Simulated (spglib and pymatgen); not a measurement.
Space group P4/nmm, origin choice 1 (No. 129); a = b = 3.695 Å, c = 9.704 Å, α = β = γ = 90.00°

```tsv
atom	site	symmetry	x	y	z
Ho	2c	4mm	0.5000	0.0000	0.2310
Cu	2b	-4m2	0.5000	0.5000	0.5000
P	2a	-4m2	0.0000	0.0000	0.0000
P	2c	4mm	0.0000	0.5000	0.3456
```

**Question.** List the strongest reflections for Cu Kα radiation (λ = 1.54184 Å).

**Answer.** Simulated powder pattern, Cu Kα, λ = 1.54184 Å (kinematic, ideal powder, no thermal factors, no anomalous dispersion; the 30 strongest lines at most, above 1 %, up to 2θ = 90°):

```json
[
 {"2θ (°)": "9.11", "I/Imax (%)": "13", "hkl": "(001)"},
 {"2θ (°)": "18.29", "I/Imax (%)": "10", "hkl": "(002)"},
 {"2θ (°)": "25.80", "I/Imax (%)": "75", "hkl": "(101)"},
 {"2θ (°)": "27.58", "I/Imax (%)": "3.6", "hkl": "(003)"},
 {"2θ (°)": "30.41", "I/Imax (%)": "12", "hkl": "(102)"},
 {"2θ (°)": "34.32", "I/Imax (%)": "8.8", "hkl": "(110)"},
 {"2θ (°)": "35.58", "I/Imax (%)": "3.0", "hkl": "(111)"},
 {"2θ (°)": "36.93", "I/Imax (%)": "42", "hkl": "(103)"},
 {"2θ (°)": "37.06", "I/Imax (%)": "20", "hkl": "(004)"},
 {"2θ (°)": "39.16", "I/Imax (%)": "100", "hkl": "(112)"},
 {"2θ (°)": "44.69", "I/Imax (%)": "8.7", "hkl": "(104)"},
 {"2θ (°)": "49.33", "I/Imax (%)": "30", "hkl": "(200)"},
 {"2θ (°)": "53.04", "I/Imax (%)": "3.2", "hkl": "(202)"},
 {"2θ (°)": "53.32", "I/Imax (%)": "15", "hkl": "(105)"},
 {"2θ (°)": "56.49", "I/Imax (%)": "19", "hkl": "(211)"},
 {"2θ (°)": "59.06", "I/Imax (%)": "3.6", "hkl": "(212)"},
 {"2θ (°)": "59.32", "I/Imax (%)": "6.5", "hkl": "(115)"},
 {"2θ (°)": "62.71", "I/Imax (%)": "3.2", "hkl": "(106)"},
 {"2θ (°)": "63.19", "I/Imax (%)": "18", "hkl": "(213)"},
 {"2θ (°)": "63.27", "I/Imax (%)": "16", "hkl": "(204)"},
 {"2θ (°)": "68.20", "I/Imax (%)": "9.9", "hkl": "(116)"},
 {"2θ (°)": "68.73", "I/Imax (%)": "4.8", "hkl": "(214)"},
 {"2θ (°)": "72.33", "I/Imax (%)": "9.4", "hkl": "(220)"},
 {"2θ (°)": "72.88", "I/Imax (%)": "3.5", "hkl": "(107)"},
 {"2θ (°)": "75.58", "I/Imax (%)": "11", "hkl": "(215)"},
 {"2θ (°)": "78.24", "I/Imax (%)": "3.6", "hkl": "(301)"},
 {"2θ (°)": "84.10", "I/Imax (%)": "4.0", "hkl": "(303)"},
 {"2θ (°)": "84.17", "I/Imax (%)": "7.2", "hkl": "(224)"},
 {"2θ (°)": "85.47", "I/Imax (%)": "21", "hkl": "(312)"},
 {"2θ (°)": "88.10", "I/Imax (%)": "4.6", "hkl": "(207)"}
]
```

Coordinates from mp-30195 of the Materials Project (computed, not measured). Worked out with spglib and pymatgen to 0.01 Å.
